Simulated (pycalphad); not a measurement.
CALPHAD calculation (pycalphad, COST 507 light-alloy database (1999)), 1 atm. These are 1990s assessments: newer ones move some temperatures and phases.

Molar enthalpy of Sn-58.4Zn (at.%) in equilibrium (SER reference):

| T (K) | H (kJ/mol) | phases |
|---|---|---|
| 900 | 27.51 | liquid |
| 860 | 26.39 | liquid |
| 820 | 25.27 | liquid |
| 780 | 24.15 | liquid |
| 740 | 23.03 | liquid |
| 700 | 21.91 | liquid |
| 660 | 20.79 | liquid |
| 640 | 20.24 | liquid |
| 620 | 19.09 | liquid + hcp (Zn) |
| 580 | 14.82 | liquid + hcp (Zn) |
| 540 | 12.15 | liquid + hcp (Zn) |
| 500 | 10.04 | liquid + hcp (Zn) |
| 460 | 4.41 | hcp (Zn) + bct (Sn) |
| 440 | 3.85 | hcp (Zn) + bct (Sn) |
| 420 | 3.29 | hcp (Zn) + bct (Sn) |
| 380 | 2.19 | hcp (Zn) + bct (Sn) |
| 340 | 1.11 | hcp (Zn) + bct (Sn) |
| 300 | 0.05 | hcp (Zn) + bct (Sn) |

Cooling from 640 K to 460 K, across the freezing range, releases 15.8 kJ/mol, or 181 J/g. The slope is 27 J/(mol K) in the liquid and 28 J/(mol K) just below the solidus, where it includes any heat of precipitation. Liquidus 624 K, solidus 472 K. Changes were sought between steps of 20 K, so a narrower field can be missed.
